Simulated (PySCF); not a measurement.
Gas-phase reaction: ZnCl₂ + 2 H ⇌ ZnH₂ + Cl₂

Method: PySCF energies plus ideal-gas RRHO corrections (1 bar). † marks an energy on the PBE0/def2-TZVP geometry and frequencies. CCSD(T) freezes the core. Open shells (unrestricted): H (multiplicity 2); the rest are closed-shell singlets. B3LYP is the form with VWN-RPA correlation. Zn: all electrons, no relativistic terms. ZnH₂: computed as isolated molecules; such fragments, hydroxides, amides, oligomers or adducts are transient or little studied in the gas. CCSD(T) isn't extrapolated to the basis-set limit; its ΔH°(298 K) is 14.8 kJ in def2-SVP and -18.6 kJ in def2-TZVPP. The harmonic model lacks anharmonicity and excited electronic states, which grow with temperature; levels with a mode under 35 cm⁻¹ are left out. Soft modes under 120 cm⁻¹ make the harmonic entropy rough for ZnCl₂.

ΔH° and ΔS° at 298 K: B3LYP/def2-TZVP† -41 kJ, -82 J/K; BLYP/def2-TZVP† -56 kJ, -82 J/K; CCSD(T)/def2-SVP† 15 kJ, -82 J/K.

### Question
With the heat capacities included, give log10 K (1 bar) at 800, 1000, 1400, 1600, 1800 K from B3LYP/def2-TZVP†, BLYP/def2-TZVP†, CCSD(T)/def2-SVP†.

### Answer
```json
[
 {"T (K)": "800", "B3LYP/def2-TZVP†": "-2.1", "BLYP/def2-TZVP†": "-1.1", "CCSD(T)/def2-SVP†": "-5.7"},
 {"T (K)": "1000", "B3LYP/def2-TZVP†": "-2.8", "BLYP/def2-TZVP†": "-2.0", "CCSD(T)/def2-SVP†": "-5.7"},
 {"T (K)": "1400", "B3LYP/def2-TZVP†": "-3.6", "BLYP/def2-TZVP†": "-3.0", "CCSD(T)/def2-SVP†": "-5.7"},
 {"T (K)": "1600", "B3LYP/def2-TZVP†": "-3.9", "BLYP/def2-TZVP†": "-3.4", "CCSD(T)/def2-SVP†": "-5.7"},
 {"T (K)": "1800", "B3LYP/def2-TZVP†": "-4.1", "BLYP/def2-TZVP†": "-3.7", "CCSD(T)/def2-SVP†": "-5.7"}
]
```
